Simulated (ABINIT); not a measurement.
ABINIT 10.0.3, DFT, PBE, plane waves, JTH v2.0 PBE PAW: RbBr, atoms displaced (from the phase in space group 225, mp-22867), 2 atoms. Basis and mesh were picked for this test and aren't claimed converged.

- cell: 4.89, 4.89, 4.89 Å; 60, 60, 60°
- distance to the nearest atom: 3.41 to 3.41 Å
- task: scf
- ecut: 15 Ha
- pawecutdg: 30 Ha
- nband: 16
- k mesh (ngkpt): 4×4×4
- shiftk: 0×0×0
- nstep: 100
- tolvrs: 1e-09
- occopt: 1
- prtwf: 0
- prtden: 0
- paral_kgb: 1
- ranks over k-points and spins (np_spkpt): 2
- ranks over bands (npband): 1
- ranks over FFT planes (npfft): 1
- bands a rank in one block (bandpp): 16
- wfoptalg: 114
- nline: 4 (default)
- kptopt: 1 (default)
- k-points after symmetry: 36
- bands: 16
- symmetry operations: 1

Settings of this run: diemac = 12, iprcel = 0, iscf = 12, dielng = 1.07748; 2 ranks.

```tsv
iteration	deltaE (Ha)	residm	nres2
1	-3.812E+01	2.904E-04	8.385E-01
2	9.024E-03	1.056E-05	1.345E-01
3	-1.435E-04	7.770E-06	4.116E-02
4	-2.873E-04	1.300E-05	1.215E-02
5	-1.516E-04	2.643E-06	3.678E-03
6	-6.661E-05	5.943E-06	1.142E-03
7	-2.696E-05	1.435E-06	3.615E-04
8	-1.043E-05	2.462E-06	1.162E-04
9	-3.928E-06	1.032E-06	3.791E-05
10	-1.459E-06	1.705E-06	1.254E-05
11	-5.384E-07	1.084E-06	4.210E-06
12	-1.981E-07	1.379E-06	1.434E-06
13	-7.290E-08	1.225E-06	4.953E-07
14	-2.685E-08	1.169E-06	1.735E-07
15	-9.912E-09	1.174E-06	6.152E-08
16	-3.667E-09	1.061E-06	2.207E-08
17	-1.360E-09	1.292E-06	7.995E-09
18	-5.061E-10	1.010E-06	2.921E-09
19	-1.878E-10	1.469E-06	1.075E-09
20	-7.071E-11	9.877E-07	3.982E-10
```

It converged after 20 SCF iterations.

Task: Which change of one setting makes this cycle converge in far fewer steps?

Result: One answer among several that fit: iscf = 14 (10 SCF iterations), all else kept. The first change moves the result by: energy under 0.001 meV/atom, forces (largest component) under 0.001 meV/Å, pressure under 0.001 GPa. Counts are of single runs.
